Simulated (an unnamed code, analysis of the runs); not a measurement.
# Conductance against length: 1,4-phenylene with thiolate ends, between Au (111) faces with adatoms, and longer members, part 3 of 4

Aim: the decay constant of the conductance with molecular length.

unnamed code; DFT PBE, plane waves, PAW; relaxation of a junction, electrodes held but for their tips (the session's first sound run).

So far, conductance of the junction (G₀): step 3 (transmission between the leads, 86 atoms, molecule …) 0.539.

## Step 5: Relaxing the junction, 96 atoms, molecule oligophenyl 2, thiolate ends, units 2

This step: DFT PBE, plane waves, PAW; relaxation of a junction, electrodes held but for their tips (unnamed code).

System of this step: 4,4'-biphenylene with thiolate ends, between Au (111) faces with adatoms. The cell holds 96 atoms: 74 Au, 2 S, 12 C and 8 H. Its edges and angles: a = 8.825 Å, b = 8.825 Å, c = 33.433 Å, α = 90.0°, β = 90.0°, γ = 60.0°. Electrodes: Au (111) 3x3 face with an adatom; the apex atoms were set 12.153 Å apart; the free molecule is Sc1ccc(-c2ccc(S)cc2)cc1. Regions: lower lead, 37 atoms (37 Au); bridge, 22 atoms (2 S, 12 C and 8 H); upper lead, 37 atoms (37 Au). The structure is stacked along c, and the current runs across the ab planes.

The bridge and the electrodes' tips relax, while 72 atoms stay at the lead's spacing, so that the ends still repeat as a lead.

Input file input.yaml:

```yaml
crystal:
  lattice:
    - [8.8246926292, 0.0, 0.0]
    - [4.4123463146, 7.6424079975, 0.0]
    - [0.0, 0.0, 33.4332363422]
  atoms:
    - { symbol: Au, position: [0.722222222, 0.722222222, 0.0] }
    - { symbol: Au, position: [0.722222222, 0.055555556, 0.0] }
    - { symbol: Au, position: [0.722222222, 0.388888889, 0.0] }
    - { symbol: Au, position: [0.055555556, 0.722222222, 0.0] }
    - { symbol: Au, position: [0.055555556, 0.055555556, 0.0] }
    - { symbol: Au, position: [0.055555556, 0.388888889, 0.0] }
    - { symbol: Au, position: [0.388888889, 0.722222222, 0.0] }
    - { symbol: Au, position: [0.388888889, 0.055555556, 0.0] }
    - { symbol: Au, position: [0.388888889, 0.388888889, 0.0] }
    - { symbol: Au, position: [0.833333333, 0.833333333, 0.071838009] }
    - { symbol: Au, position: [0.833333333, 0.166666667, 0.071838009] }
    - { symbol: Au, position: [0.833333333, 0.5, 0.071838009] }
    - { symbol: Au, position: [0.166666667, 0.833333333, 0.071838009] }
    - { symbol: Au, position: [0.166666667, 0.166666667, 0.071838009] }
    - { symbol: Au, position: [0.166666667, 0.5, 0.071838009] }
    - { symbol: Au, position: [0.5, 0.833333333, 0.071838009] }
    - { symbol: Au, position: [0.5, 0.166666667, 0.071838009] }
    - { symbol: Au, position: [0.5, 0.5, 0.071838009] }
    - { symbol: Au, position: [0.944444444, 0.944444444, 0.143676017] }
    - { symbol: Au, position: [0.944444444, 0.277777778, 0.143676017] }
    - { symbol: Au, position: [0.944444444, 0.611111111, 0.143676017] }
    - { symbol: Au, position: [0.277777778, 0.944444444, 0.143676017] }
    - { symbol: Au, position: [0.277777778, 0.277777778, 0.143676017] }
    - { symbol: Au, position: [0.277777778, 0.611111111, 0.143676017] }
    - { symbol: Au, position: [0.611111111, 0.944444444, 0.143676017] }
    - { symbol: Au, position: [0.611111111, 0.277777778, 0.143676017] }
    - { symbol: Au, position: [0.611111111, 0.611111111, 0.143676017] }
    - { symbol: Au, position: [0.055555556, 0.055555556, 0.215514026] }
    - { symbol: Au, position: [0.055555556, 0.388888889, 0.215514026] }
    - { symbol: Au, position: [0.055555556, 0.722222222, 0.215514026] }
[... 60 atom lines left out ...]
    - { symbol: Au, position: [0.944444444, 0.611111111, 0.928161991] }
    - { symbol: Au, position: [0.944444444, 0.944444444, 0.928161991] }
    - { symbol: Au, position: [0.944444444, 0.277777778, 0.928161991] }
    - { symbol: Au, position: [0.277777778, 0.611111111, 0.928161991] }
    - { symbol: Au, position: [0.277777778, 0.944444444, 0.928161991] }
    - { symbol: Au, position: [0.277777778, 0.277777778, 0.928161991] }
kpoints:
  mp_grid: { grid: [2, 2, 1] }
scf:
  occupations: { method: fermi_dirac, width: 0.1 }
hamiltonian:
  xc: pbe
relax:
  constraints:
    - { sites: [0, 1, 2, 3, 4, 5, 6, 7, 8, 9, 10, 11, 12, 13, 14, 15, 16, 17, 18, 19, 20, 21, 22, 23, 24, 25, 26, 27, 28, 29, 30, 31, 32, 33, 34, 35, 60, 61, 62, 63, 64, 65, 66, 67, 68, 69, 70, 71, 72, 73, 74, 75, 76, 77, 78, 79, 80, 81, 82, 83, 84, 85, 86, 87, 88, 89, 90, 91, 92, 93, 94, 95] }
  f_tol: 0.05
  max_steps: 35
```

Command:

```console
$ dft run input.yaml --threads 16 --pin off --max-ram 61440MiB --backend cuda --events-out ev --progress --plain --runs-dir out --max-vram 78GiB
```

Numbers of over 12 decimals in the logs are rounded to 6 here.

Output:

```text
[...]
Crystal: 96 atoms, lattice volume = 2254.801 Å³
Basis set: ecut = 420 eV, 44061 PW (Γ), exchange–correlation on 120×120×450 points (8 copies of the dense FFT grid, shifted against one another)
Bands: 885, of which v1, the nominal top of the filled ones, is band 737 counted from 1 (736 counted from 0)
Symmetry: 1 space group operations
[...]
k-points: 4
[...]
- { symbol: Au, position: [0.277777778, 0.277778, 0.712648] }
    - { symbol: Au, position: [0.277777778, 0.611111, 0.712648] }
    - { symbol: Au, position: [0.277778, 0.944444, 0.712648] }
    - { symbol: Au, position: [0.611111111, 0.277778, 0.712648] }
    - { symbol: Au, position: [0.611111111, 0.611111, 0.712648] }
    - { symbol: Au, position: [0.611111111, 0.944444, 0.712648] }
[...]
- { symbol: Au, position: [0.944444, 0.277778, 0.928162] }
    - { symbol: Au, position: [0.277777778, 0.611111, 0.928162] }
    - { symbol: Au, position: [0.277778, 0.944444, 0.928162] }
    - { symbol: Au, position: [0.277777778, 0.277778, 0.928162] }
```

The job ended after 63 s (1 × NVIDIA GB200 with 16 threads of Arm Neoverse V2, shared host; peak memory 1.9 GiB).

Relaxation path (22 of 30):

```
step  energy less that of the first step (eV)  largest force component (eV/Å)
   1                                   0.0000                          0.9144
   2                                  -0.1252                          0.9128
   4                                  -0.2549                          0.2323
   5                                  -0.2817                          0.1302
   7                                  -0.3139                          0.1871
   8                                  -0.3293                          0.1544
   9                                  -0.3438                          0.1803
  11                                  -0.3703                          0.0604
  12                                  -0.3780                          0.0856
  13                                  -0.3817                          0.1156
  15                                  -0.3861                          0.1084
  16                                  -0.3885                          0.0298
  18                                  -0.3897                          0.0589
  19                                  -0.3909                          0.0897
  20                                  -0.3920                          0.0563
  22                                  -0.3940                          0.0501
  23                                  -0.3950                          0.0722
  24                                  -0.3959                          0.0524
  26                                  -0.3977                          0.0526
  27                                  -0.3991                          0.0409
  29                                  -0.4002                          0.0511
  30                                  -0.4009                          0.0336
```

The atoms that moved most (Å):

```
atom     dx     dy      dz  length
 H53  0.454  2.762   0.079   2.800
 H52  0.387  2.482   0.123   2.515
 C41  0.523  2.130   0.034   2.193
 C40  0.483  1.966   0.081   2.026
 H59  0.774  1.295   0.115   1.513
 C42  0.639  1.370  -0.020   1.512
 C45  0.585  1.130  -0.038   1.273
 C39  0.551  1.027   0.044   1.166
```

The largest force component on a free atom ends at 0.034 eV/Å, under the limit of 0.05. The apex atoms end 12.33 Å apart, and their nearest bridge atoms lie at 2.31 Å (Au–S) and 2.31 Å (Au–S).

## Step 6: Transmission, 96 atoms, molecule oligophenyl 2, thiolate ends, units 2

This step: DFT PBE, plane waves, PAW; transmission of a junction between electrodes (unnamed code).

The transmission is computed for this geometry in the same way.

input.yaml, as its differences from that of step 5:

```diff
@@ -44,3 +44,3 @@
 kpoints:
-  mp_grid: { grid: [2, 2, 1] }
+  mp_grid: { grid: [4, 4, 1] }
 scf:
@@ -49,6 +49,7 @@
   xc: pbe
-relax:
-  constraints:
-    - { sites: [0, 1, 2, 3, 4, 5, 6, 7, 8, 9, 10, 11, 12, 13, 14, 15, 16, 17, 18, 19, 20, 21, 22, 23, 24, 25, 26, 27, 28, 29, 30, 31, 32, 33, 34, 35, 60, 61, 62, 63, 64, 65, 66, 67, 68, 69, 70, 71, 72, 73, 74, 75, 76, 77, 78, 79, 80, 81, 82, 83, 84, 85, 86, 87, 88, 89, 90, 91, 92, 93, 94, 95] }
-  f_tol: 0.05
-  max_steps: 35
+output:
+  transmission: { leads: [[87, 0]], e_range: [-0.7, 0.7], de: 0.035, kmesh: [4, 4] }
+  dos: { projected: true, e_range: [-5, 4] }
+  write_potential: true
+  write_density: true
+  volumetric_format: npy
```

Atom lines that are left out differ too.

Output:

```text
[...]
Crystal: 96 atoms, lattice volume = 2254.801 Å³
Basis set: ecut = 420 eV, 44061 PW (Γ)
Bands: 885, of which v1, the nominal top of the filled ones, is band 737 counted from 1 (736 counted from 0)
Symmetry: 1 space group operations
[...]
k-points: 10 of 16 (time reversal used)
[...]
basis      : 595 plane waves across, 51 finite elements along
  points     : 10, standing for a mesh of 4 x 4
  on the GPU : 9 of these points; the CPU solved the others: they were too small for the GPU, or it had no memory for them, could not solve them or had refused or failed an earlier call
[...]
filled         : 2.9 meV over the level at which it is neutral
    channels       : 7.687500e0 a spin
[...]
junction   : crystal 0 to crystal 0, -0.50 to 30.53 Å
    transmission   : 2.236597e-1 a spin
[...]
resistance     : 2.7827e-2 Ω µm² beyond half of each lead's own
[key lines of the parts left out:]
SCF converged after 11 iterations
```

The job ended after 7.6 min (1 × NVIDIA GB200 with 16 threads; peak memory 19 GiB).

The transmission, one spin by energy, zero at the Fermi level:

```
energy (eV)  transmission, one spin
     -0.700                   0.327
     -0.630                   0.151
     -0.560                  0.0940
     -0.490                  0.0720
     -0.420                  0.0676
     -0.350                  0.0749
     -0.315                  0.0859
     -0.245                   0.146
     -0.175                   0.309
     -0.105                   0.893
     -0.035                   0.458
      0.000                   0.224
      0.035                   0.120
      0.105                  0.0461
      0.175                  0.0226
      0.245                  0.0127
      0.315                  0.0106
      0.350                  0.0108
      0.420                 0.00680
      0.490                 0.00453
      0.560                 0.00339
      0.630                 0.00272
      0.700                 0.00228
```

The conductance is 0.301 G₀; the transmission at the nearest energy alone would give 0.224 G₀, so T(E) varies within the thermal window. The conductance is 0.56 times that of the last run that gave one. The lead's Hamiltonian steps by 22.5 meV, which the program lets pass, though it counts in the error estimate. The largest term of the program's error estimate is 102 %, from the steps of its leads' Hamiltonians or their offsets.

## Step 7: Landauer integrals, 96 atoms

This step: Landauer integrals over the computed T(E), interpolated linearly between its energies (analysis of the runs above).

The thermopower is 101 μV/K. The Lorenz ratio is 0.81, where the Wiedemann-Franz law gives 1. These values rest on a semilocal level alignment and on the mesh across the current. Moving the level by up to 0.1 eV either way gives -9.3 to 121 μV/K.

## Step 8: Relaxing the junction, 106 atoms, molecule oligophenyl 3, thiolate ends, units 3

This step: DFT PBE, plane waves, PAW; relaxation of a junction, electrodes held but for their tips (unnamed code).

System of this step: para-terphenylene with thiolate ends, between Au (111) faces with adatoms. The cell holds 106 atoms: 74 Au, 2 S, 18 C and 12 H. Cell: a = 8.825 Å, b = 8.825 Å, c = 37.534 Å, α = 90.0°, β = 90.0°, γ = 60.0°. Electrodes: Au (111) 3x3 face with an adatom; the apex atoms were set 16.254 Å apart; the free molecule is Sc1ccc(-c2ccc(-c3ccc(S)cc3)cc2)cc1. Regions: lower lead, 37 atoms (37 Au); bridge, 32 atoms (2 S, 18 C and 12 H); upper lead, 37 atoms (37 Au). The structure is stacked along c, and the current runs across the ab planes.

The bridge and the electrodes' tips relax, while 72 atoms stay at the lead's spacing, so that the ends still repeat as a lead.

Input file input.yaml:

```yaml
crystal:
  lattice:
    - [8.8246926292, 0.0, 0.0]
    - [4.4123463146, 7.6424079975, 0.0]
    - [0.0, 0.0, 37.533609653]
  atoms:
    - { symbol: Au, position: [0.722222222, 0.722222222, 0.0] }
    - { symbol: Au, position: [0.722222222, 0.055555556, 0.0] }
    - { symbol: Au, position: [0.722222222, 0.388888889, 0.0] }
    - { symbol: Au, position: [0.055555556, 0.722222222, 0.0] }
    - { symbol: Au, position: [0.055555556, 0.055555556, 0.0] }
    - { symbol: Au, position: [0.055555556, 0.388888889, 0.0] }
    - { symbol: Au, position: [0.388888889, 0.722222222, 0.0] }
    - { symbol: Au, position: [0.388888889, 0.055555556, 0.0] }
    - { symbol: Au, position: [0.388888889, 0.388888889, 0.0] }
    - { symbol: Au, position: [0.833333333, 0.833333333, 0.063990038] }
    - { symbol: Au, position: [0.833333333, 0.166666667, 0.063990038] }
    - { symbol: Au, position: [0.833333333, 0.5, 0.063990038] }
    - { symbol: Au, position: [0.166666667, 0.833333333, 0.063990038] }
    - { symbol: Au, position: [0.166666667, 0.166666667, 0.063990038] }
    - { symbol: Au, position: [0.166666667, 0.5, 0.063990038] }
    - { symbol: Au, position: [0.5, 0.833333333, 0.063990038] }
    - { symbol: Au, position: [0.5, 0.166666667, 0.063990038] }
    - { symbol: Au, position: [0.5, 0.5, 0.063990038] }
    - { symbol: Au, position: [0.944444444, 0.944444444, 0.127980077] }
    - { symbol: Au, position: [0.944444444, 0.277777778, 0.127980077] }
    - { symbol: Au, position: [0.944444444, 0.611111111, 0.127980077] }
    - { symbol: Au, position: [0.277777778, 0.944444444, 0.127980077] }
    - { symbol: Au, position: [0.277777778, 0.277777778, 0.127980077] }
    - { symbol: Au, position: [0.277777778, 0.611111111, 0.127980077] }
    - { symbol: Au, position: [0.611111111, 0.944444444, 0.127980077] }
    - { symbol: Au, position: [0.611111111, 0.277777778, 0.127980077] }
    - { symbol: Au, position: [0.611111111, 0.611111111, 0.127980077] }
    - { symbol: Au, position: [0.055555556, 0.055555556, 0.191970115] }
    - { symbol: Au, position: [0.055555556, 0.388888889, 0.191970115] }
    - { symbol: Au, position: [0.055555556, 0.722222222, 0.191970115] }
[... 70 atom lines left out ...]
    - { symbol: Au, position: [0.944444444, 0.611111111, 0.936009962] }
    - { symbol: Au, position: [0.944444444, 0.944444444, 0.936009962] }
    - { symbol: Au, position: [0.944444444, 0.277777778, 0.936009962] }
    - { symbol: Au, position: [0.277777778, 0.611111111, 0.936009962] }
    - { symbol: Au, position: [0.277777778, 0.944444444, 0.936009962] }
    - { symbol: Au, position: [0.277777778, 0.277777778, 0.936009962] }
kpoints:
  mp_grid: { grid: [2, 2, 1] }
scf:
  occupations: { method: fermi_dirac, width: 0.1 }
hamiltonian:
  xc: pbe
relax:
  constraints:
    - { sites: [0, 1, 2, 3, 4, 5, 6, 7, 8, 9, 10, 11, 12, 13, 14, 15, 16, 17, 18, 19, 20, 21, 22, 23, 24, 25, 26, 27, 28, 29, 30, 31, 32, 33, 34, 35, 70, 71, 72, 73, 74, 75, 76, 77, 78, 79, 80, 81, 82, 83, 84, 85, 86, 87, 88, 89, 90, 91, 92, 93, 94, 95, 96, 97, 98, 99, 100, 101, 102, 103, 104, 105] }
  f_tol: 0.05
  max_steps: 35
```

Output:

```text
[...]
Crystal: 106 atoms, lattice volume = 2531.338 Å³
Basis set: ecut = 420 eV, 49523 PW (Γ), exchange–correlation on 120×120×512 points (8 copies of the dense FFT grid, shifted against one another)
Bands: 902, of which v1, the nominal top of the filled ones, is band 751 counted from 1 (750 counted from 0)
Symmetry: 1 space group operations
[...]
k-points: 4
[...]
- { symbol: Au, position: [0.277777778, 0.611111, 0.744039847] }
    - { symbol: Au, position: [0.277778, 0.944444, 0.744039847] }
    - { symbol: Au, position: [0.611111111, 0.277778, 0.744039847] }
    - { symbol: Au, position: [0.611111111, 0.611111, 0.744039847] }
    - { symbol: Au, position: [0.611111111, 0.944444, 0.744039847] }
    - { symbol: Au, position: [0.944444, 0.277778, 0.744039847] }
[...]
- { symbol: Au, position: [0.944444, 0.277778, 0.936009962] }
    - { symbol: Au, position: [0.277777778, 0.611111, 0.936009962] }
    - { symbol: Au, position: [0.277778, 0.944444, 0.936009962] }
    - { symbol: Au, position: [0.277777778, 0.277778, 0.936009962] }
```

Elapsed: 58 s, on 1 × NVIDIA GB200 with 16 threads; peak memory 2 GiB; 2.9 min of CPU time.

Step by step (22 of 26):

```
step  energy less that of the first step (eV)  largest force component (eV/Å)
   1                                   0.0000                          0.9399
   2                                  -0.1622                          0.8704
   3                                  -0.2881                          0.3942
   5                                  -0.3675                          0.1093
   6                                  -0.3826                          0.1452
   7                                  -0.3955                          0.1056
   8                                  -0.4078                          0.0775
   9                                  -0.4153                          0.0917
  11                                  -0.4299                          0.1486
  12                                  -0.4412                          0.0714
  13                                  -0.4458                          0.0989
  14                                  -0.4499                          0.0856
  15                                  -0.4537                          0.0654
  16                                  -0.4569                          0.0896
  18                                  -0.4621                          0.0628
  19                                  -0.4650                          0.0584
  20                                  -0.4669                          0.0549
  21                                  -0.4688                          0.0275
  22                                  -0.4688                          0.0273
  24                                  -0.4707                          0.0776
  25                                  -0.4722                          0.0306
  26                                  -0.4722                          0.0307
```

The atoms that moved most (Å):

```
atom      dx      dy      dz  length
 H67  -0.253  -1.929  -0.055   1.946
 H61   0.252   1.928   0.054   1.945
 H66  -0.248  -1.448  -0.094   1.472
 H60   0.246   1.446   0.093   1.470
 S38  -0.165   1.347   0.087   1.360
 S57   0.165  -1.346  -0.087   1.359
 C53  -0.015  -1.343  -0.084   1.346
 C44   0.014   1.342   0.084   1.345
```

The largest force component on a free atom ends at 0.031 eV/Å, under the limit of 0.05. The apex atoms end 16.45 Å apart, and their nearest bridge atoms lie at 2.33 Å (Au–S) and 2.33 Å (Au–S).

(Part 3 of 4 ends here.)

[Logs are printed without paths, hosts, clocks, repeated set-up lines and the standing remarks that a program may print on its own settings, such as how far it seeks lower states.]

[Hosts, paths, dates, database ids (printed as entryN), source tags and the programs' standing remarks are cut or masked in the printed files.]
